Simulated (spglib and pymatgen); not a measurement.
```
CELL_PARAMETERS angstrom
     10.49074     0.00000     0.00000
      0.00000     3.66031     0.00000
      0.00000     0.00000    10.04607
ATOMIC_POSITIONS crystal
  Hf 0.54372 0.25000 0.62548
  Hf 0.45628 0.75000 0.37452
  Hf 0.95628 0.75000 0.12548
  Hf 0.04372 0.25000 0.87452
  Hf 0.62733 0.75000 0.06932
  Hf 0.37267 0.25000 0.93068
  Hf 0.87267 0.25000 0.56932
  Hf 0.12733 0.75000 0.43068
  Hf 0.71283 0.25000 0.29620
  Hf 0.28717 0.75000 0.70380
  Hf 0.78717 0.75000 0.79620
  Hf 0.21283 0.25000 0.20380
  As 0.46820 0.25000 0.17644
  As 0.53180 0.75000 0.82356
  As 0.03180 0.75000 0.67644
  As 0.96820 0.25000 0.32356
  As 0.69389 0.75000 0.50132
  As 0.30611 0.25000 0.49868
  As 0.80611 0.25000 0.00132
  As 0.19389 0.75000 0.99868
```

Write the same structure as an XYZ file.


```xyz
20
Lattice="10.4907 0.0000 0.0000 0.0000 3.6603 0.0000 0.0000 0.0000 10.0461" Properties=species:S:1:pos:R:3 pbc="T T T"
Hf     5.7040     0.9151     6.2836
Hf     4.7867     2.7452     3.7625
Hf    10.0321     2.7452     1.2606
Hf     0.4587     0.9151     8.7855
Hf     6.5812     2.7452     0.6964
Hf     3.9096     0.9151     9.3497
Hf     9.1550     0.9151     5.7194
Hf     1.3358     2.7452     4.3266
Hf     7.4781     0.9151     2.9756
Hf     3.0126     2.7452     7.0704
Hf     8.2580     2.7452     7.9987
Hf     2.2327     0.9151     2.0474
As     4.9118     0.9151     1.7725
As     5.5790     2.7452     8.2735
As     0.3336     2.7452     6.7956
As    10.1571     0.9151     3.2505
As     7.2794     2.7452     5.0363
As     3.2113     0.9151     5.0098
As     8.4567     0.9151     0.0133
As     2.0340     2.7452    10.0328
```

Structure: Materials Project mp-1190267, relaxed with DFT. By spglib and pymatgen, symprec 0.01 Å.
